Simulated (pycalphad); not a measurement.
CALPHAD calculation (pycalphad, COST 507 light-alloy database (1999)), 1 atm. The data set is of 1999 and partly superseded. Amounts are mole fractions of atoms.

Alloy Al-14.19Zn (at.%). At 607 °C the liquid holds 15.1 and the FCC_A1 solid 6.09 at.% Zn; the final invariant liquid holds 88.3 at.%.

**Question.** Use the Scheil equation x_L = x₀ f_L^(k−1) with a constant partition coefficient to estimate the liquid left at the invariant point, and compare with a stepwise Scheil-Gulliver run on the full database.

**Answer.** k = 0.40, so f_L = (88.3/14.19)^(1/(k − 1)) ≈ 0.046. The stepwise run (steps of 2 K), in which k changes along the path, leaves 0.036 at 381 °C.

FCC_A1 is fcc.
